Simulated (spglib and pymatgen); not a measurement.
**Yb2AlSi2 structure problem**

A powder of Yb₂AlSi₂ is tetragonal.

Simulated powder pattern, Cu Kα, λ = 1.54184 Å (kinematic, ideal powder, no thermal factors, no anomalous dispersion; the 18 strongest lines at most, above 1 %, up to 2θ = 90°):

```tsv
2θ (°)	I/Imax (%)
18.39	8.0
19.35	41
26.12	19
29.27	42
32.71	39
35.33	100
39.28	21
41.87	17
49.73	21
55.53	14
57.29	8.7
58.76	12
59.37	23
61.06	14
68.66	15
70.13	14
71.67	8.9
86.70	8.3
```

Q: Index the lines and give the lattice centring and cell parameters.

A: Centring P, a = b = 6.823 Å, c = 4.587 Å, α = β = γ = 90.00°. Lines: 18.39° (110), 19.35° (001), 26.12° (200), 29.27° (210), 32.71° (201), 35.33° (211), 39.28° (002), 41.87° (310), 49.73° (212), 55.53° (410), 57.29° (330), 58.76° (312), 59.37° (411), 61.06° (331), 68.66° (213), 70.13° (412), 71.67° (332), 86.70° (413). The structure behind the pattern has space group P4/mbm (No. 127); the lines alone need not fix it.

The structure is the DFT-relaxed one (GGA, GGA+U or r2SCAN) of Materials Project entry mp-10532. (spglib and pymatgen; tolerance 0.01 Å.)
